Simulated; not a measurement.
# W(110) / 3 layers Nb(110) / W(110): resistance against film thickness, part 2 of 2

Aim: what a thin film of another metal adds to the resistance, first W(110) / 3 layers Nb(110) / W(110).

unnamed code; plane-wave DFT, PBE, PAW files; ballistic transport by layer matching (Landauer), zero bias; PAW set soft_1.

So far. Step 4 (With 6 layers, film layers 6): The conductance of the junction is 3.8e14 S/m², 0.31 % over the 3.8e14 S/m² of the last finished run, within the error estimates, leads' steps apart, of 9.8 and 9.8 %. The estimate from the leads' steps, 13 %, is larger still.

## (5) With 8 layers, film layers 8

The stack now holds 8 film layers; the k-mesh follows the cell, and the energies span -0.27 to 0.27 eV.

System of this step: W(110) / 8 layers Nb(110) / W(110). The cell holds 16 atoms: 8 W and 8 Nb. Cell: a = 2.741 Å, b = 2.741 Å, c = 38.316 Å, α = 90.0°, β = 90.0°, γ = 109.5°. It derives from W and Nb. Regions: lead, 8 atoms (8 W); films, 8 atoms (8 Nb). The structure is stacked along c, and the current runs across the ab planes.

Contents of input.yaml:

```yaml
crystal:
  lattice:
    - [1.5824, -2.2378515411, 0.0]
    - [1.5824, 2.2378515411, 0.0]
    - [0.0, 0.0, 38.3159244346]
  atoms:
    - { symbol: W, position: [0.0, 0.0, 0.0292026302] }
    - { symbol: W, position: [0.5, 0.5, 0.0876078905] }
    - { symbol: W, position: [0.0, 0.0, 0.1460131508] }
    - { symbol: W, position: [0.5, 0.5, 0.2044184111] }
    - { symbol: Nb, position: [0.0, 0.0, 0.2669184111] }
    - { symbol: Nb, position: [0.5, 0.5, 0.3335131508] }
    - { symbol: Nb, position: [0.0, 0.0, 0.4001078905] }
    - { symbol: Nb, position: [0.5, 0.5, 0.4667026302] }
    - { symbol: Nb, position: [0.0, 0.0, 0.5332973698] }
    - { symbol: Nb, position: [0.5, 0.5, 0.5998921095] }
    - { symbol: Nb, position: [0.0, 0.0, 0.6664868492] }
    - { symbol: Nb, position: [0.5, 0.5, 0.7330815889] }
    - { symbol: W, position: [0.0, 0.0, 0.7955815889] }
    - { symbol: W, position: [0.5, 0.5, 0.8539868492] }
    - { symbol: W, position: [0.0, 0.0, 0.9123921095] }
    - { symbol: W, position: [0.5, 0.5, 0.9707973698] }
kpoints:
  mp_grid: { grid: [14, 14, 1] }
hamiltonian:
  xc: pbe
  pseudopotentials: { kind: paw, paw: { folder: soft_1 } }
scf:
  occupations: { method: fermi_dirac, width: 0.1 }
output:
  transmission:
    leads: [[0, 1]]
    kmesh: [28, 28]
    e_range: [-0.27, 0.27]
    de: 0.036
  write_potential: true
  write_density: true
  volumetric_format: npy
```

Started as:

```
dft run input.yaml --threads 4 --pin off --max-ram 8192MiB --backend cpu --events-out ev --progress --plain --runs-dir out
```

The job ended after 2.6 min (4 threads of Arm Neoverse V1, shared host; peak memory 1.9 GiB; 9.7 min of CPU time).

This step gave:

| Item | Value |
| --- | --- |
| free energy | -119505.9179 eV |
| energy at zero smearing | -119505.7045 eV |
| Fermi energy | 19.93 eV |
| step of the lead's potential | 19.7 meV |
| ballistic conductance of the lead | 9.15e14 S/m² |
| estimated errors of the lead's conductance | 0, 8.4, 0.3 % (band edges, k-mesh, distance from neutral) |
| lead conductance per cell | 0.8366 G₀ |
| conductance of the junction | 3.92e14 S/m² |
| junction conductance per cell | 0.3579 G₀ |
| estimated errors of the junction's conductance | 0.1, 0.2, 12.9, 16.9, 0.3 % (energy step, band edges, k-mesh, leads' steps, distance from neutral) |
| area resistance that the stack adds (contact term taken off, spin by spin) | 1.461 fΩ m² |

Per spin. Table of transmission, zone mean by energy, zero at the Fermi level:

| energy (eV) | transmission, zone mean |
| --- | --- |
| -0.270 | 0.307 |
| -0.234 | 0.296 |
| -0.198 | 0.304 |
| -0.162 | 0.306 |
| -0.126 | 0.325 |
| -0.090 | 0.325 |
| -0.054 | 0.330 |
| -0.018 | 0.357 |
| 0.018 | 0.368 |
| 0.054 | 0.369 |
| 0.090 | 0.373 |
| 0.126 | 0.374 |
| 0.162 | 0.366 |
| 0.198 | 0.353 |
| 0.234 | 0.344 |
| 0.270 | 0.316 |

The conductance of the junction is 3.9e14 S/m², 3.2 % over the 3.8e14 S/m² of the last finished run, within the error estimates, leads' steps apart, of 9.8 and 13 %. The estimate from the leads' steps, 17 %, is larger still.

## (6) With 10 layers, film layers 10

The stack now holds 10 film layers; the k-mesh follows the cell, and the energies span -0.27 to 0.27 eV.

System of this step: W(110) / 10 layers Nb(110) / W(110). The cell holds 18 atoms: 8 W and 10 Nb. Its edges and angles: a = 2.741 Å, b = 2.741 Å, c = 43.419 Å, α = 90.0°, β = 90.0°, γ = 109.5°. It derives from W and Nb. Regions: lead, 8 atoms (8 W); films, 10 atoms (10 Nb). The structure is stacked along c, and the current runs across the ab planes.

input.yaml, the sections that differ from step 5:

```yaml
crystal:
  lattice:
    - [1.5824, -2.2378515411, 0.0]
    - [1.5824, 2.2378515411, 0.0]
    - [0.0, 0.0, 43.419202461]
  atoms:
    - { symbol: W, position: [0.0, 0.0, 0.0257702976] }
    - { symbol: W, position: [0.5, 0.5, 0.0773108929] }
    - { symbol: W, position: [0.0, 0.0, 0.1288514882] }
    - { symbol: W, position: [0.5, 0.5, 0.1803920835] }
    - { symbol: Nb, position: [0.0, 0.0, 0.235546143] }
    - { symbol: Nb, position: [0.5, 0.5, 0.2943136668] }
    - { symbol: Nb, position: [0.0, 0.0, 0.3530811905] }
    - { symbol: Nb, position: [0.5, 0.5, 0.4118487143] }
    - { symbol: Nb, position: [0.0, 0.0, 0.4706162381] }
    - { symbol: Nb, position: [0.5, 0.5, 0.5293837619] }
    - { symbol: Nb, position: [0.0, 0.0, 0.5881512857] }
    - { symbol: Nb, position: [0.5, 0.5, 0.6469188095] }
    - { symbol: Nb, position: [0.0, 0.0, 0.7056863332] }
    - { symbol: Nb, position: [0.5, 0.5, 0.764453857] }
    - { symbol: W, position: [0.0, 0.0, 0.8196079165] }
    - { symbol: W, position: [0.5, 0.5, 0.8711485118] }
    - { symbol: W, position: [0.0, 0.0, 0.9226891071] }
    - { symbol: W, position: [0.5, 0.5, 0.9742297024] }
# kpoints, hamiltonian, scf, output: as in step 5
```

Run time: 3.2 min. Hardware: 4 threads; peak memory 2.3 GiB; 12 min of CPU time.

This step gave:

- free energy: -128610.5083 eV
- energy at zero smearing: -128610.2563 eV
- Fermi energy: 19.68 eV
- step of the lead's potential: 19.4 meV
- ballistic conductance of the lead: 9.13e14 S/m²
- estimated errors of the lead's conductance: 0, 8.4, 0.5 % (band edges, k-mesh, distance from neutral)
- lead conductance per cell: 0.8345 G₀
- conductance of the junction: 3.68e14 S/m²
- junction conductance per cell: 0.3361 G₀
- estimated errors of the junction's conductance: 0.2, 0.2, 12.3, 18.7, 0.1 % (energy step, band edges, k-mesh, leads' steps, distance from neutral)
- area resistance that the stack adds (contact term taken off, spin by spin): 1.624 fΩ m²

Per spin. Transmission, zone mean against energy, zero at the Fermi level:

| energy (eV) | transmission, zone mean |
| --- | --- |
| -0.270 | 0.305 |
| -0.234 | 0.302 |
| -0.198 | 0.307 |
| -0.162 | 0.313 |
| -0.126 | 0.311 |
| -0.090 | 0.323 |
| -0.054 | 0.327 |
| -0.018 | 0.332 |
| 0.018 | 0.336 |
| 0.054 | 0.339 |
| 0.090 | 0.342 |
| 0.126 | 0.349 |
| 0.162 | 0.346 |
| 0.198 | 0.327 |
| 0.234 | 0.331 |
| 0.270 | 0.316 |

The conductance of the junction is 3.7e14 S/m², 6.1 % under the 3.9e14 S/m² of the last finished run, within the error estimates, leads' steps apart, of 13 and 12 %. The estimate from the leads' steps, 19 %, is larger still.

## (7) All levels side by side

Times are for 4 threads of Arm Neoverse V1, shared host. The series side by side:

| no. | film layers | area resistance that the stack adds (contact term taken off, spin by spin) (fΩ m²) | conductance of the junction (S/m²) | time | memory (GiB) |
| --- | --- | --- | --- | --- | --- |
| 1 | 3 | 1.215 | 4.32e14 | 3.9 min | 1.2 |
| 2 | 5 | 1.549 | 3.78e14 | 2.1 min | 1.5 |
| 3 | 6 | 1.541 | 3.79e14 | 2.1 min | 1.5 |
| 4 | 8 | 1.461 | 3.92e14 | 2.6 min | 1.9 |
| 5 | 10 | 1.624 | 3.68e14 | 3.2 min | 2.3 |

## (8) Results

```json
{
  "area resistance, 3 layers": "1.22 fΩ m²",
  "area resistance, 5 layers": "1.55 fΩ m²",
  "area resistance, 6 layers": "1.54 fΩ m²",
  "area resistance, 8 layers": "1.46 fΩ m²",
  "area resistance, 10 layers": "1.62 fΩ m²"
}
```

In words: The stack adds 1.2 fΩ m² with 3 layers and 1.6 fΩ m² with 10. From 5 layers on no step exceeds the two runs' error estimates together, as expected where only the two interfaces scatter; half the mean, 0.77 fΩ m², is a rough coherent figure for one interface. Atoms sit on ideal sites and aren't relaxed. Spin-orbit coupling is left out, which matters for W. The program's error estimates for the conductances, leads' steps apart, run from 9.8 to 13 %. Nb(110) is compressed by 4.3 % in plane to fit W(110), at its own atomic volume. 1 further run is left out: refused by the program, or repeats without effect or without named leads.

[Logs are printed without paths, hosts, clocks, repeated set-up lines and the standing remarks that a program may print on its own settings, such as how far it seeks lower states.]

[Hosts, paths, dates, database ids (printed as entryN), source tags and the programs' standing remarks are cut or masked in the printed files.]
